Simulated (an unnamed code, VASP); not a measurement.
# HfTeO in two plane-wave programs, part 2 of 2

Aim: how closely do two programs agree when they are given the same cell, functional and k mesh? Of the first pair: The structure shown is the start of the unnamed-code relaxation below; VASP solves that cell, so the two are compared at the walk's first step.

VASP 6.6.1 and the unnamed code.

So far: Set-up; the unnamed code: relaxation, PBE; VASP: single point, PBE, start cell, pair 1.

## Step 3: VASP: single point, PBE, start cell, pair 1 (continued)

Level of this step: PBE; plane waves and PAW (Hf_pv, Te, O) (VASP).

Numbers of over 12 decimals in the logs are rounded to 6 here.

OUTCAR, selected parts (step 3):

```text
ion  position               nearest neighbor table
   1  0.333  0.667  0.315-   3 2.33   3 2.33   3 2.33   2 2.64   2 2.64   2 2.64
   2  0.000  0.000  0.372-   1 2.64   1 2.64   1 2.64
   3  0.667  0.333  0.275-   1 2.33   1 2.33   1 2.33

  LATTYP: Found a hexagonal cell.
 ALAT       =     3.4950000000
 C/A-ratio  =     8.4555994278

 Subroutine GETGRP returns: Found  6 space group operations
 (whereof  6 operations were pure point group operations)

The static configuration has the point symmetry C_3v.

 Found      8 irreducible k-points:

   k-points           NKPTS =      8   k-points in BZ     NKDIM =      8   number of bands    NBANDS=     17

   dimension x,y,z NGX =    28 NGY =   28 NGZ =  224
   dimension x,y,z NGXF=    56 NGYF=   56 NGZF=  448

   ENCUT  =  520.0 eV  38.22 Ry    6.18 a.u.   6.50  6.50 54.95*2*pi/ulx,y,z

   NELECT =      22.0000    total number of electrons

 k-points in reciprocal lattice and weights: Automatic mesh
   0.00000000  0.00000000  0.00000000       0.020
   0.14285714  0.00000000  0.00000000       0.122
   0.28571429  0.00000000  0.00000000       0.122
   0.42857143 -0.00000000  0.00000000       0.122
   0.14285714  0.14285714  0.00000000       0.122
   0.28571429  0.14285714  0.00000000       0.245
   0.42857143  0.14285714  0.00000000       0.122
   0.28571429  0.28571429  0.00000000       0.122

 dipolmoment           0.000000      0.000000     -0.107463 electrons x Angstroem

 average (electrostatic) potential at core
       1 -46.3985       2 -97.3017       3 -78.4323

 E-fermi :  -2.9997

 k-point     1 :       0.0000    0.0000    0.0000
  band No.  band energies     occupation
    ...
      7      -6.8983      2.00000
      8      -6.8982      2.00000
      9      -5.5378      2.00000
     10      -3.1101      1.80180
     11      -3.1101      1.80180
     12      -1.7946      0.00000
     13      -1.7057      0.00000
     14      -1.7057      0.00000
     15       0.3209      0.00000
     16       1.1317      0.00000
    ...

 k-point     2 :       0.1429    0.0000    0.0000
  band No.  band energies     occupation
    ...
      7      -7.0918      2.00000
      8      -6.7968      2.00000
      9      -5.3348      2.00000
     10      -4.6141      2.00000
     11      -3.7093      2.00000
     12      -2.0226      0.00000
     13      -1.1882      0.00000
     14      -1.0529      0.00000
     15       0.8398      0.00000
     16       1.0657      0.00000
    ...

 k-point     3 :       0.2857    0.0000    0.0000
  band No.  band energies     occupation
    ...
      7      -7.3498      2.00000
      8      -6.6913      2.00000
      9      -6.6447      2.00000
     10      -5.0365      2.00000
     11      -4.3532      2.00000
     12      -2.5484      0.00024
     13      -0.4841      0.00000
     14      -0.1952      0.00000
     15       0.5734      0.00000
     16       1.9073      0.00000
    ...

  Total        3.1933626      3.1933631      2.8344332      0.0000000      0.0000000     -0.0000000
  in kB       16.3659875     16.3659898     14.5264738      0.0000000      0.0000000     -0.0000000
  external PRESSURE =      15.7528171 kB  Pullay stress =       0.0000000 kB

  energy-cutoff  :      520.00
  volume of cell :      312.62
      direct lattice vectors                 reciprocal lattice vectors
     3.495000000  0.000000000  0.000000000     0.286123033  0.165193198  0.000000000
    -1.747500000  3.026759000  0.000000000     0.000000000  0.330386397  0.000000000
     0.000000000  0.000000000 29.552320000     0.000000000  0.000000000  0.033838291

 POSITION                                       TOTAL-FORCE (eV/Angst)
 -----------------------------------------------------------------------------------
      0.00000      2.01784      9.29885         0.000000     -0.000000     -7.641827
      0.00000      0.00000     11.00799         0.000000      0.000000      4.094037
      1.74750      1.00892      8.13183        -0.000000      0.000000      3.547790
 -----------------------------------------------------------------------------------
    total drift:                               -0.000000     -0.000330      0.000584

  FREE ENERGIE OF THE ION-ELECTRON SYSTEM (eV)
  ---------------------------------------------------
  free  energy   TOTEN  =       -22.1876872104 eV

  energy  without entropy=      -22.1845813737  energy(sigma->0) =      -22.18613429

 vacuum level on the upper side and lower side of the slab         1.162         3.000

 total charge
# of ion       s       p       d       tot
------------------------------------------
    1        0.312   6.515   1.517   8.343
    2        1.379   2.224   0.062   3.666
    3        1.572   3.314   0.000   4.885
--------------------------------------------------
tot          3.263  12.052   1.579  16.894

[... 3 further parts left out ...]
```

Harder data sets than Hf_pv exist (the GW ones), and pressures, volumes and forces can shift noticeably with them.

## Step 4: Comparison

Known differences besides the potentials themselves: the unnamed code cuts the interaction across the vacuum, VASP repeats the sheet with a dipole correction (LDIPOL); the data sets hold 48 valence electrons in the unnamed code (on its default PAW (the set named soft_2) files) and 22 in VASP; the cutoff is 420 eV in the unnamed code and 520 eV in VASP. Total energies have different zeros and are not compared.

Forces (eV/Å; atoms numbered as in POSCAR):

```csv
atom,"unnamed code x, y, z","VASP x, y, z"
Hf1,"0.000, 0.000, -7.570","0.000, 0.000, -7.642"
Te2,"0.000, 0.000, 4.120","0.000, 0.000, 4.094"
O3,"0.000, 0.000, 3.450","0.000, 0.000, 3.548"
```

The forces differ by 41 meV/Å r.m.s., which is 1.3 % of the r.m.s. force of 3.122 eV/Å (both taken over all components). Where the cell holds vacuum, a pressure given here is an average over it and none of the material.

## Step 5: unnamed code: relaxation, PBE

This run makes the geometry at which the two programs are then compared.

The structure compared here is the end of the unnamed-code relaxation.

This is the run of step 2 again, met here at its other cell.

## Step 6: VASP: single point, PBE, relaxed cell, pair 2

The same cell, functional, mesh and smearing now go to VASP, with its own data sets.

Contents of INCAR:

```
SYSTEM = HfTeO
PREC = Accurate
ENCUT = 520
EDIFF = 1E-06
NELM = 120
ISMEAR = -1
SIGMA = 0.05
LREAL = .FALSE.
ALGO = Normal
GGA = PE
NBANDS = 17
LASPH = .TRUE.
LORBIT = 11
LWAVE = .FALSE.
LCHARG = .FALSE.
ISIF = 2
LDIPOL = .TRUE.
IDIPOL = 3
DIPOL = 0.5 0.5 0.321
LVHAR = .TRUE.
GGA_COMPAT = .FALSE.
NELMDL = -8
```

Contents of POSCAR:

```
HfTeO
1.0
    3.5382660679      0.0000000029      0.0000000000
   -1.7691330365      3.0642282987      0.0000000000
    0.0000000000      0.0000000000     29.5523204833
Hf Te O
1 1 1
Direct
    0.3333333333      0.6666666667      0.3064536571
    0.0000000000      0.0000000000      0.3745886335
    0.6666666667      0.3333333333      0.2812736586
```

Contents of KPOINTS:

```
Automatic mesh
0
Gamma
7 7 1
0 0 0
```

Potentials, in the order of the species: Hf_pv, Te and O (PBE family, release 64).

On the command line:

```console
$ mpirun -np 1 vasp_std
```

The program printed:

```text
[... set-up lines as in an earlier step ...]
 entering main loop
       N       E                     dE             d eps       ncg     rms          rms(c)
DAV:   1     0.123787553233E+03    0.12379E+03   -0.92235E+03   336   0.915E+02
DAV:   2    -0.700924686924E+01   -0.13080E+03   -0.12779E+03   346   0.183E+02
DAV:   3    -0.264317932292E+02   -0.19423E+02   -0.19295E+02   397   0.713E+01
DAV:   4    -0.269174282459E+02   -0.48564E+00   -0.48429E+00   383   0.125E+01
[...]
DAV:  26    -0.235554131696E+02   -0.22821E-05   -0.32329E-08   291   0.846E-04    0.465E-04
DAV:  27    -0.235554149158E+02   -0.17463E-05   -0.43178E-08   272   0.527E-04    0.248E-04
DAV:  28    -0.235554155387E+02   -0.62289E-06   -0.58355E-09   271   0.253E-04
   1 F= -.23555416E+02 E0= -.23548106E+02  d E =-.146199E-01
```

From OUTCAR (step 6):

```text
  Total       -0.3694160     -0.3694160     -0.1818803      0.0000000      0.0000000     -0.0000000
  in kB       -1.8472390     -1.8472390     -0.9094800      0.0000000      0.0000000     -0.0000000
  external PRESSURE =      -1.5346526 kB  Pullay stress =       0.0000000 kB

 POSITION                                       TOTAL-FORCE (eV/Angst)
 -----------------------------------------------------------------------------------
     -0.00000      2.04282      9.05642         0.000000      0.000000     -0.067860
      0.00000      0.00000     11.06996        -0.000000     -0.000000     -0.038406
      1.76913      1.02141      8.31229        -0.000000     -0.000000      0.106266
 -----------------------------------------------------------------------------------
    total drift:                                0.000000      0.000000      0.000239

  FREE ENERGIE OF THE ION-ELECTRON SYSTEM (eV)
  ---------------------------------------------------
  free  energy   TOTEN  =       -23.5554155387 eV

  energy  without entropy=      -23.5407956842  energy(sigma->0) =      -23.54810561

[... 1 part as in an earlier step ...]

[... 2 further parts left out ...]
[key lines of the parts left out:]
E-fermi :  -1.1490
```

## Step 7: Differences

What differs besides the data sets and the points named for the pairs above, as far as they apply: the data sets hold 48 valence electrons in the unnamed code (on its default PAW (the set named soft_2) files) and 22 in VASP. Total energies have different zeros and are not compared.

Forces (eV/Å; atoms numbered as in POSCAR):

```csv
atom,"unnamed code x, y, z","VASP x, y, z"
Hf1,"0.000, 0.000, -0.002","0.000, 0.000, -0.068"
Te2,"0.000, 0.000, 0.000","0.000, 0.000, -0.038"
O3,"0.000, 0.000, 0.002","0.000, 0.000, 0.106"
```

The forces differ by 43 meV/Å r.m.s., where the r.m.s. force is 0.001 eV/Å in the unnamed code and 0.044 eV/Å in VASP: the atoms lie near their places of rest in the unnamed code, so a percentage would say little (all taken over all components). Where the cell holds vacuum, a pressure given here is an average over it and none of the material.

## Step 8: Other set-ups

Further runs change the set-up of one program: the unnamed code's method, potentials or start, or VASP's data sets, cutoff or form of LDA. The table gives that difference for each run.

```csv
run,r.m.s. force difference (meV/Å)
as above,43
"VASP with the data sets Hf_sv, Te_sv_GW and O",28
```

## Step 9: Summary of results

```json
{"r.m.s. force difference (single point, PBE, start cell, pair 1)": "1.3 % of the r.m.s. force", "r.m.s. force difference (single point, PBE, relaxed cell, pair 2)": "43 meV/Å"}
```

In words: The r.m.s. force difference is 43 meV/Å (single point, PBE, relaxed cell, pair 2), beyond the 12 meV/Å picked in this series as the mark of a large difference. The data sets hold unlike numbers of valence electrons (48 in the unnamed code and 22 in VASP), so part of the differences may come from the potentials. Single point, PBE, relaxed cell, pair 2, VASP with the data sets Hf_sv, Te_sv_GW and O: r.m.s. force difference goes from 43 to 28 meV/Å. Such differences can come from data sets, numerical settings and the points named under the comparisons, not from the functional's error against experiment.

[Lines on the potential files, build, host, timing and source positions are cut from VASP's logs without a mark.]

[Logs are printed without paths, hosts, clocks, repeated set-up lines and the standing remarks that a program may print on its own settings, such as how far it seeks lower states.]

[Hosts, paths, dates, database ids (printed as entryN), source tags and the programs' standing remarks are cut or masked in the printed files.]

[VASP runs that did not converge can be left out without a line of their own.]
